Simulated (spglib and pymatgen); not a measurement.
Fe2TeO6: a form to analyse

Space group P4₂/mnm (No. 136); a = b = 4.4148 Å, c = 8.9474 Å, α = β = γ = 90.00°

| atom | site | symmetry | x | y | z |
|---|---|---|---|---|---|
| Fe | 4e | 2.mm | 0.0000 | 0.0000 | 0.1673 |
| Te | 2b | m.mm | 0.0000 | 0.0000 | 0.5000 |
| O | 8j | ..m | 0.1968 | 0.1968 | 0.3316 |
| O | 4f | m.2m | 0.1907 | 0.1907 | 0.0000 |

**Question.** With the formal charges Fe +3, Te +6, O -2, give the electrostatic site potentials and the Ewald energy per formula unit.

**Answer.** Ewald energy -453.03 eV per Fe2TeO6 (-43711 kJ/mol). Potentials: Fe (4e) -38.99 V, Te (2b) -59.71 V, O (8j) 25.91 V, O (4f) 26.65 V (zero of potential: the cell average). This is the point-charge term alone, without repulsion, polarisation or covalency.

Coordinates from mp-21437 of the Materials Project (computed, not measured). Worked out with spglib and pymatgen to 0.01 Å.
